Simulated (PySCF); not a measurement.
Job for PySCF: D3(BJ) and D4 dispersion corrections on CHN (SMILES C#N).

```python
from pyscf import gto
from pyscf.dispersion import dftd3, dftd4

mol = gto.M(
    atom='''
    C     0.67961374    0.21391318   -0.39599654
    N     1.23491063    0.01474633    0.58633894
    H     0.16018253    0.39957832   -1.30911524
    ''',
    basis='def2-svp',
    charge=0, spin=0, verbose=0, max_memory=1800)
d3, d4 = {}, {}
for xc in ['hf', 'pbe', 'blyp', 'revpbe', 'tpss', 'r2scan', 'b3lyp', 'pbe0', 'bhlyp', 'camb3lyp', 'b2plyp']:
    d3[xc] = float(dftd3.DFTD3Dispersion(mol, xc=xc, version='d3bj', atm=False).get_dispersion()['energy'])
    print(f'D3(BJ) {xc:10s} {d3[xc]:14.8f} Eh')
for xc in ['hf', 'pbe', 'blyp', 'revpbe', 'tpss', 'r2scan', 'b3lyp', 'pbe0', 'bhlyp', 'camb3lyp', 'b2plyp']:
    d4[xc] = float(dftd4.DFTD4Dispersion(mol, xc={'camb3lyp': 'cam-b3lyp'}.get(xc, xc), atm=True).get_dispersion()['energy'])
    print(f'D4     {xc:10s} {d4[xc]:14.8f} Eh')
```

It printed:

```
D3(BJ) hf            -0.00975666 Eh
D3(BJ) pbe           -0.00084336 Eh
D3(BJ) blyp          -0.00180363 Eh
D3(BJ) revpbe        -0.00234930 Eh
D3(BJ) tpss          -0.00102878 Eh
D3(BJ) r2scan        -0.00020258 Eh
D3(BJ) b3lyp         -0.00145591 Eh
D3(BJ) pbe0          -0.00068568 Eh
D3(BJ) bhlyp         -0.00110594 Eh
D3(BJ) camb3lyp      -0.00057277 Eh
D3(BJ) b2plyp        -0.00063649 Eh
D4     hf            -0.00307359 Eh
D4     pbe           -0.00068085 Eh
D4     blyp          -0.00161443 Eh
D4     revpbe        -0.00274227 Eh
D4     tpss          -0.00092827 Eh
D4     r2scan        -0.00015357 Eh
D4     b3lyp         -0.00110328 Eh
D4     pbe0          -0.00055185 Eh
D4     bhlyp         -0.00072957 Eh
D4     camb3lyp      -0.00054075 Eh
D4     b2plyp        -0.00046603 Eh
```

The run finished.

Cost: very roughly 0.04 core-seconds.
